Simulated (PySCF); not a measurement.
C$_{3}$H$_{9}$O, charge +1, singlet, at a GFN2-xTB geometry; MP2/cc-pVDZ (PySCF).

The PySCF input:
```python
from pyscf import gto, scf, mp

mol = gto.Mole()
mol.atom = '''
    O     0.087154    1.336856   -0.196317
    C    -0.002835   -0.066025    0.396562
    H     0.929221    1.770371    0.054714
    H     0.008500    0.043525    1.485084
    C    -1.312460   -0.634314   -0.089685
    C     1.217392   -0.800654   -0.099291
    H    -1.332301   -0.680982   -1.175262
    H     1.222744   -0.848978   -1.184963
    H    -2.160801   -0.052433    0.263114
    H     2.137261   -0.335034    0.246794
    H    -1.426980   -1.644649    0.292330
    H     1.201525   -1.817475    0.282350
    H    -0.688980    1.876769    0.060858
'''
mol.basis = 'cc-pvdz'
mol.charge = 1
mol.spin = 0
mol.verbose = 3
mol.build()

mf = scf.RHF(mol)
mf.kernel()

pt = mp.MP2(mf, frozen=4)
pt.kernel()
print('E(MP2) = %.10f' % pt.e_tot)
mf.analyze()
```

Question: Write the output that PySCF gives for this input, abridged.

Answer: 
```
converged SCF energy = -193.454867921044
E(RMP2) = -194.076498684245  E_corr = -0.621630763200624
E(SCS-RMP2) = -194.075414803532  E_corr = -0.620546882487905
E(MP2) = -194.0764986842
**** MO energy ****
MO #1   energy= -20.9239022472747  occ= 2
MO #2   energy= -11.5249036112416  occ= 2
MO #3   energy= -11.4123636826918  occ= 2
MO #4   energy= -11.4123467753914  occ= 2
MO #5   energy= -1.71821897985295  occ= 2
MO #6   energy= -1.28240632927376  occ= 2
MO #7   energy= -1.1484728193227   occ= 2
MO #8   energy= -1.05378357321626  occ= 2
MO #9   energy= -1.04431042651618  occ= 2
MO #10  energy= -0.955816997750095 occ= 2
MO #11  energy= -0.859406232397474 occ= 2
MO #12  energy= -0.802362874655466 occ= 2
MO #13  energy= -0.759687079892371 occ= 2
MO #14  energy= -0.74059301051161  occ= 2
MO #15  energy= -0.726004254637429 occ= 2
MO #16  energy= -0.694696995305361 occ= 2
MO #17  energy= -0.690794913869495 occ= 2
MO #18  energy= -0.0659842565422464 occ= 0
MO #19  energy= 0.0025051288583291 occ= 0
MO #20  energy= 0.0237442372962464 occ= 0
MO #21  energy= 0.0539941334938048 occ= 0
MO #22  energy= 0.0676797652861598 occ= 0
MO #23  energy= 0.0840607576865398 occ= 0
MO #24  energy= 0.0958507713757575 occ= 0
MO #25  energy= 0.121497561959429  occ= 0
 ** Mulliken atomic charges  **
charge of    0O =     -0.34151
charge of    1C =      0.22225
charge of    2H =      0.40890
charge of    3H =      0.11770
charge of    4C =     -0.26482
charge of    5C =     -0.26482
charge of    6H =      0.11703
charge of    7H =      0.11703
charge of    8H =      0.10340
charge of    9H =      0.10340
charge of   10H =      0.13627
charge of   11H =      0.13627
charge of   12H =      0.40890

WARN: System has nonzero charge 1; the dipole moment is origin-dependent.
Location of origin: [0. 0. 0.]

Dipole moment(X, Y, Z, Debye):  0.24140,  3.59866,  1.25914
```
